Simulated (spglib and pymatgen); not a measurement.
Space group P6₃/mmc (No. 194); a = 8.166 Å, b = 8.166 Å, c = 7.926 Å, α = 90.00°, β = 90.00°, γ = 120.00°

```tsv
atom	site	symmetry	x	y	z
Dy	2b	-6m2	0.0000	0.0000	0.2500
Dy	6h	mm2	0.0078	0.5039	0.2500
Si	12k	.m.	0.3322	0.1661	0.0008
Rh	4f	3m.	0.6667	0.3333	0.0135
```

Task: Expand the sites to the full conventional cell.

Result: 24 atoms, in fractional coordinates:

```
atom       x       y       z
----  ------  ------  ------
Dy    0.0000  0.0000  0.2500
Dy    0.0000  0.0000  0.7500
Dy    0.0078  0.5039  0.2500
Dy    0.4961  0.5039  0.2500
Dy    0.4961  0.9922  0.2500
Dy    0.5039  0.0078  0.7500
Dy    0.5039  0.4961  0.7500
Dy    0.9922  0.4961  0.7500
Si    0.1661  0.3322  0.5008
Si    0.1661  0.3322  0.9992
Si    0.1661  0.8339  0.5008
Si    0.1661  0.8339  0.9992
Si    0.3322  0.1661  0.0008
Si    0.3322  0.1661  0.4992
Si    0.6678  0.8339  0.5008
Si    0.6678  0.8339  0.9992
Si    0.8339  0.1661  0.0008
Si    0.8339  0.1661  0.4992
Si    0.8339  0.6678  0.0008
Si    0.8339  0.6678  0.4992
Rh    0.3333  0.6667  0.5135
Rh    0.3333  0.6667  0.9865
Rh    0.6667  0.3333  0.0135
Rh    0.6667  0.3333  0.4865
```

Structure: Materials Project mp-1213129, relaxed with DFT. By spglib and pymatgen, symprec 0.01 Å.
